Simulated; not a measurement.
# (SrS)2(PbSe)1 [001] superlattice, started as rocksalt type: from the cell to its phonons

Aim: the vibrations of (SrS)2(PbSe)1 [001] superlattice, started as rocksalt type, their spectra, and whether the structure is stable.

Method: DFT LDA, scalar-relativistic, plane waves, PAW.

Most raw output is cut from this account.

The structure was built from a prototype and need not be the compound's stable phase.

In doubt: the program warns that the response may not be converged on this k-mesh (step 4), which bears on the force constants and all frequencies.

**1. The structure**

Symmetry: I4/mmm, No. 139, tetragonal system. The conventional cell has a = 4.280 Å, b = 4.280 Å, c = 18.160 Å, α = 90.00°, β = 90.00°, γ = 90.00°. Pb has 2 S at 3.03 Å and 4 Se at 3.03 Å nearest. Nearest to S lie 5 Sr at 3.03 Å and 1 Pb at 3.03 Å. Nearest to Se lie 2 Sr at 3.03 Å and 4 Pb at 3.03 Å. Sr has 5 S at 3.03 Å and 1 Se at 3.03 Å nearest. Farther neighbours and most contacts between anions are not listed.

**2. Relaxation**

Harmonic phonons are second derivatives at a point where the forces vanish, and they are wanted at zero stress, so atoms and cell are relaxed first.

Contents of input.yaml:

```yaml
crystal:
  lattice:
    - [3.02667, 3.02667, 0.0]
    - [-3.02667, 3.02667, 0.0]
    - [3.02667, 0.0, 9.08]
  atoms:
    - { symbol: Pb, position: [0.666667, 0.333333, 0.666667] }
    - { symbol: S, position: [0.5, 0.5, 0.0] }
    - { symbol: S, position: [0.833333, 0.166667, 0.333333] }
    - { symbol: Se, position: [0.166667, 0.833333, 0.666667] }
    - { symbol: Sr, position: [0.0, 0.0, 0.0] }
    - { symbol: Sr, position: [0.333333, 0.666667, 0.333333] }
kpoints:
  mp_grid: { grid: [6, 6, 6] }
hamiltonian:
  xc: lda
scf:
  occupations: { method: gaussian, width: 0.02 }
output:
  forces: true
  stress: true
  eigenvalues: true
relax:
  adjacent_minimum: "off"
  f_tol: 0.005
  max_steps: 80
  cell: { stress_tol: 0.05 }
```

Run with:

```sh
$ dft run input.yaml --threads 8 --pin off --max-ram 14336MiB --backend cpu --events-out ev --progress --plain --runs-dir out
```

Run time: 12 s. Hardware: 8 threads of Intel Xeon Platinum 8488C (Sapphire Rapids), shared host; peak memory 0.79 GiB.

Relaxation path:

| step | energy less that of the first step (eV) | largest force component (eV/Å) | pressure (GPa) | volume (Å³) |
| --- | --- | --- | --- | --- |
| 1 | 0.0000 | 0.1592 | -2.45 | 166.36 |
| 2 | -0.0320 | 0.1814 | 2.00 | 153.73 |
| 3 | -0.0664 | 0.0669 | -0.09 | 158.97 |
| 4 | -0.0670 | 0.0228 | -0.07 | 158.92 |
| 5 | -0.0671 | 0.0074 | -0.03 | 158.80 |
| 6 | -0.0671 | 0.0007 | -0.01 | 158.74 |
| 7* | -0.0666 | 0.0006 | -0.01 | 158.74 |

Relaxation steps marked * repeat the geometry before them on a plane-wave basis chosen anew for their cell, so energy and pressure can jump there.

Forces are held to the 16 operations that the run works with; a distortion that breaks them can't arise in this run.

```csv
"conventional cell, symmetrised",before,after,change
a (Å),4.280,4.209,-1.7 %
b (Å),4.280,4.209,-1.7 %
c (Å),18.160,17.921,-1.3 %
volume (Å³/atom),27.73,26.46,-4.6 %
```

The atoms that moved most (Å, as changes of fractional coordinates times the final cell):

| atom | dx | dy | dz | length |
| --- | --- | --- | --- | --- |
| Sr5 | 0.000 | 0.000 | 0.027 | 0.027 |
| Sr6 | 0.000 | 0.000 | -0.027 | 0.027 |
| S2 | 0.000 | 0.000 | 0.009 | 0.009 |
| S3 | 0.000 | 0.000 | -0.009 | 0.009 |

Numbers from this step:

| Quantity | Value |
| --- | --- |
| pressure | -0.006343 GPa |
| gap on the k-mesh | 0.9628 eV |
| volume per atom | 26.46 Å³ |
| direct gap on mesh | 0.9628 eV |

In this step the volume went from 27.73 to 26.46 Å³/atom.

**3. Relaxing to small forces for the phonons**

Phonons need a cell at rest on their own settings, so the relaxation is repeated with tight tolerances on forces and stress, using the mesh and the filling of the phonon run that follows.

Contents of input.yaml:

```yaml
crystal:
  lattice:
    - [2.9762570289, 2.9762570289, 0.0]
    - [-2.9762570289, 2.9762570289, 0.0]
    - [2.9762570289, 0.0, 8.9603170353]
  atoms:
    - { symbol: Pb, position: [0.6666666667, 0.3333333333, 0.6666666667] }
    - { symbol: S, position: [0.4994708804, 0.5005291196, 0.0010582392] }
    - { symbol: S, position: [0.8338624529, 0.1661375471, 0.3322750942] }
    - { symbol: Se, position: [0.1666666667, 0.8333333333, 0.6666666667] }
    - { symbol: Sr, position: [-0.0015173727, 0.0015173727, 0.0030347454] }
    - { symbol: Sr, position: [0.334850706, 0.665149294, 0.3302985879] }
kpoints:
  mp_grid: { grid: [8, 8, 8] }
hamiltonian:
  xc: lda
scf:
  occupations: { method: fixed }
output:
  forces: true
  stress: true
  eigenvalues: true
relax:
  adjacent_minimum: "off"
  f_tol: 0.001
  max_steps: 60
  cell: { stress_tol: 0.01 }
```

It took 11 s on 8 threads; peak memory 0.85 GiB; 78 s of CPU time.

Little changed from the start: no atom moved by 0.005 Å and no cell edge by 0.1 %.

Numbers from this step:

```
pressure           : 9.67e-4 GPa
gap on the k-mesh  : 0.9624 eV
volume per atom    : 26.45 Å³
direct gap on mesh : 0.9624 eV
```

The largest force component left is 0.38 meV/Å and the pressure is 0.001 GPa, within the tolerances set. The cell now holds 26.45 Å³/atom.

**4. Linear response at the zone centre**

The zone centre is the only wavevector solved here; it holds the modes that light can see, as far as symmetry allows. The response to a homogeneous field gives the Born charges and the dielectric tensor, and its change with displacement the Raman tensors.

Contents of input.yaml:

```yaml
crystal:
  lattice:
    - [2.9761091795, 2.9761091795, 0.0]
    - [-2.9761091795, 2.9761091795, 0.0]
    - [2.9761091795, 0.0, 8.9591207572]
  atoms:
    - { symbol: Pb, position: [0.6666666667, 0.3333333333, 0.6666666667] }
    - { symbol: S, position: [0.4994643576, 0.5005356424, 0.0010712848] }
    - { symbol: S, position: [0.8338689757, 0.1661310243, 0.3322620485] }
    - { symbol: Se, position: [0.1666666667, 0.8333333333, 0.6666666667] }
    - { symbol: Sr, position: [-0.0015171455, 0.0015171455, 0.0030342911] }
    - { symbol: Sr, position: [0.3348504789, 0.6651495211, 0.3302990423] }
kpoints:
  mp_grid: { grid: [8, 8, 8] }
hamiltonian:
  xc: lda
scf:
  occupations: { method: fixed }
output:
  eigenvalues: true
phonons:
  method: dfpt
  dielectric: true
  rigid_motions: translations
  raman: true
```

It took 17 min on 8 threads; peak memory 6.4 GiB.

Numbers from this step:

| Item | Value |
| --- | --- |
| sum-rule residual before enforcement | 2.07e-4 eV/Å² |
| miss of the charge sum rule | 0.01190 e |
| estimated error of the dielectric tensor | 0.04742 |
| estimated error of the Born charges | 0.02776 e |
| point group | 4/mmm |
| highest optical mode at the zone centre (no LO-TO term) | 222.6 cm⁻¹ |
| lowest optical zone-centre mode | 46.43 cm⁻¹ |
| mean high-frequency dielectric constant | 9.691 |
| largest Born charge (third of the trace) | 4.443 e |
| mean static dielectric constant | 30.00 |
| top of the zone-centre spectrum with the field | 261.2 cm⁻¹ |

Without the LO-TO term. Patterns of degenerate modes are one choice out of their space. Modes at Γ, with each element's share of the kinetic energy:

```csv
mode,frequency (cm⁻¹),symmetry,Pb %,S %,Se %,Sr %
1,0.0,acoustic,39,12,15,33
2,0.0,acoustic,39,12,15,33
3,0.0,acoustic,39,12,15,33
4,46.4,Eu,34,12,11,43
5,46.4,Eu,34,12,11,43
6,70.5,Eg,0,21,0,79
7,70.5,Eg,0,21,0,79
8,71.4,A2u,60,14,6,20
9,84.0,Eu,26,0,74,0
10,84.0,Eu,26,0,74,0
11,146.6,A1g,0,0,0,100
12,155.7,A2u,0,12,78,9
13,176.1,A2u,0,61,1,38
14,187.3,Eu,0,76,0,24
15,187.3,Eu,0,76,0,24
16,191.1,Eg,0,79,0,21
17,191.1,Eg,0,79,0,21
18,222.6,A1g,0,100,0,0
```

Displacements in mode 4 (46.4 cm⁻¹), the largest set to 1:
```
Pb1  0.01  0.82  0.00
S2  -0.01 -0.86  0.00
S3  -0.01 -0.86  0.00
Se4  0.01  0.75  0.00
Sr5 -0.01 -1.00  0.00
Sr6 -0.01 -1.00  0.00
```

Displacements in mode 7 (70.5 cm⁻¹), the largest set to 1:
```
Pb1  0.00  0.00  0.00
S2   0.14 -0.85  0.00
S3  -0.14  0.85  0.00
Se4  0.00  0.00  0.00
Sr5  0.16 -1.00  0.00
Sr6 -0.16  1.00  0.00
```

Optical modes at the zone centre, without and with the macroscopic field of the longitudinal modes; each column is sorted by frequency, so a row need not hold one and the same mode. Modes with and without the field, by row:

```csv
rank among optical modes,no field (cm⁻¹),"q along (1, 0, 0) (cm⁻¹)","q along (0, 0, 1) (cm⁻¹)"
1,46.4,46.4,46.4
2,46.4,46.5,46.4
3,70.5,70.5,70.5
4,70.5,70.5,70.5
5,71.4,71.4,84
6,84,84,84
7,84,120.2,87.1
8,146.6,146.6,146.6
9,155.7,155.7,155.8
10,176.1,176.1,187.3
11,187.3,187.3,187.3
12,187.3,191.1,191.1
13,191.1,191.1,191.1
14,191.1,222.6,222.6
15,222.6,228.1,261.2
```

Born charge (rows field, columns displacement) (e), principal values of the symmetric part by kind of site:

| atom | atoms with these values | low | middle | high | mean |
| --- | --- | --- | --- | --- | --- |
| Pb1 | 1 | 3.23 | 5.05 | 5.05 | 4.44 |
| S2 | 2 | -3.14 | -2.27 | -2.27 | -2.56 |
| Se4 | 1 | -5.04 | -5.04 | -1.82 | -3.97 |
| Sr5 | 2 | 2.27 | 2.27 | 2.43 | 2.32 |

In full for S2:

```
-2.27  0.00  0.00
 0.00 -2.27  0.00
 0.00  0.00 -3.14
```

High-frequency dielectric tensor:

```
11.25  0.00  0.00
 0.00 11.25  0.00
 0.00  0.00  6.57
```

Static dielectric tensor (ions relaxed, fixed cell):

```
34.23  0.00  0.00
 0.00 34.23  0.00
 0.00  0.00 21.55
```

Transverse modes. Lines of the infrared spectrum (strongest = 100):

```csv
position (cm⁻¹),relative intensity
46,0.0
70,0.0
71,14
84,95
147,0.0
156,0.1
176,79
187,100
191,0.0
223,0.0
```

Activity x (w_L - w)^4 (n + 1)/w, 532 nm, 300 K; the tensors are static ones, while 532 nm light lies above the computed direct gap, where resonance would change the heights; modes without the macroscopic field alone. Raman lines, with heights relative to the strongest:

```
position (cm⁻¹)  relative intensity
             46                 0.0
             70                 4.4
             71                 0.0
             84                 0.0
            147                 100
            156                 0.0
            176                 0.0
            187                 0.0
            191                 6.0
            223                  23
```

Before it was imposed, the acoustic sum rule was missed by 2.1e-4 eV/Å² and the charge sum rule by 0.012 e. Small misses are needed for a sound result but don't prove that mesh and cutoff are converged. The lowest optical mode is real, 46.4 cm⁻¹.

The log warns of the k mesh: “the force constants stand on the 8×8×8 k-mesh, whose period is 9.31 times the interband length at k = (0.0000, -0.5000, 0.2500), direct gap 0.989 eV, under 14: take them and everything formed from them as unconverged”.

**5. Isotope substitution, element Pb, natural mass 207.2 amu**

An isotope changes the mass and not the force constants, so no new electronic calculation is needed; the shifts show which modes move this element.

The same force constants with the mass of Pb changed from 207.200 to 203.973 u (phonopy, no LO-TO term). Both lists are sorted by frequency; levels can cross, so a row need not hold one and the same mode. Modes under 3 cm⁻¹ are left out. Isotope shifts, by row:

```csv
q,rank,natural mass (cm⁻¹),changed mass (cm⁻¹)
0 0 0,4,46.43,46.56
0 0 0,5,46.43,46.56
0 0 0,6,70.46,70.46
0 0 0,7,70.46,70.46
0 0 0,8,71.38,71.72
0 0 0,9,84,84.17
0 0 0,10,84,84.17
0 0 0,11,146.6,146.6
0 0 0,12,155.7,155.7
0 0 0,13,176.1,176.1
0 0 0,14,187.3,187.3
0 0 0,15,187.3,187.3
0 0 0,16,191.1,191.1
0 0 0,17,191.1,191.1
0 0 0,18,222.6,222.6
```

A mode of this element alone would shift by +0.79 %. The highest zone-centre frequency without the field goes from 222.6 to 222.6 cm⁻¹ (+0.0 %). The product of the frequency ratios over all optical modes at Γ is 1.014; the product rule, (m/m′)^(3k/2) (M′/M)^(3/2) with k = 1 such atoms and M the mass of the cell, gives 1.014.

**6. Another isotope, element S, natural mass 32.06 amu**

The same for S, from 32.06 to 33.97 u.

A mode of this element alone would shift by -2.85 %. The highest zone-centre frequency without the field goes from 222.6 to 216.3 cm⁻¹ (-2.8 %). The product of the frequency ratios over all optical modes at Γ is 0.850; the product rule, (m/m′)^(3k/2) (M′/M)^(3/2) with k = 2 such atoms and M the mass of the cell, gives 0.850.

**7. Another isotope, element Se, natural mass 78.971 amu**

The same for Se, from 78.97 to 81.92 u.

A mode of this element alone would shift by -1.81 %. The highest zone-centre frequency without the field goes from 222.6 to 222.6 cm⁻¹ (+0.0 %). The product of the frequency ratios over all optical modes at Γ is 0.955; the product rule, (m/m′)^(3k/2) (M′/M)^(3/2) with k = 1 such atoms and M the mass of the cell, gives 0.955.

**8. Isotope substitution, element Sr, natural mass 87.62 amu**

The same for Sr, from 87.62 to 85.91 u.

A mode of this element alone would shift by +0.99 %. The highest zone-centre frequency without the field goes from 222.6 to 222.6 cm⁻¹ (+0.0 %). The product of the frequency ratios over all optical modes at Γ is 1.051; the product rule, (m/m′)^(3k/2) (M′/M)^(3/2) with k = 2 such atoms and M the mass of the cell, gives 1.051.

**9. What came out**

```json
{
  "space group after relaxation (within 0.01 Å)": "I4/mmm",
  "volume per atom": "26.5 Å³",
  "gap on the k-mesh": "0.962 eV",
  "highest optical mode at the zone centre (no LO-TO term)": "223 cm⁻¹",
  "top of the zone-centre spectrum with the field": "261 cm⁻¹",
  "lowest optical zone-centre mode": "46.4 cm⁻¹",
  "mean high-frequency dielectric constant": "9.69",
  "mean static dielectric constant": "30.0",
  "largest Born charge (third of the trace)": "4.44 e",
  "imaginary modes at Γ (the only wavevector solved)": "none"
}
```

In words: The structure is stable against zone-centre distortions, since no mode there is imaginary; other wavevectors were not solved, so zone-boundary instabilities are untested. Without the field, the optical modes at Γ span 46 to 223 cm⁻¹. No dispersion was computed. The highest mode in this list at Γ, 222.6 cm⁻¹, is mostly motion of S (100 % of the kinetic energy). With the macroscopic field of the longitudinal modes the top of the zone-centre spectrum lies at 261 cm⁻¹, against 223 cm⁻¹ without it. Lattice motion raises the mean dielectric constant from 9.691 to 30.00. The strongest infrared line is at 187 cm⁻¹. Averaged over orientations, the strongest Raman line at 532 nm and 300 K is at 147 cm⁻¹. The tensors are the static, non-resonant ones, while 532 nm light (2.33 eV) lies above the computed gap. With the field response the log warns that the k mesh is coarse for the force constants too, so the frequencies may not be converged. Spin-orbit coupling is left out, which can matter for the heavy elements here. The starting cell was built on a prototype and not taken from a measurement, so the phase need not exist. These are harmonic frequencies at zero temperature: anharmonic shifts, linewidths and thermal expansion are left out.

[Logs are printed without paths, hosts, clocks, repeated set-up lines and the standing remarks that a program may print on its own settings, such as how far it seeks lower states.]

[Hosts, paths, dates, database ids (printed as entryN), source tags and the programs' standing remarks are cut or masked in the printed files.]
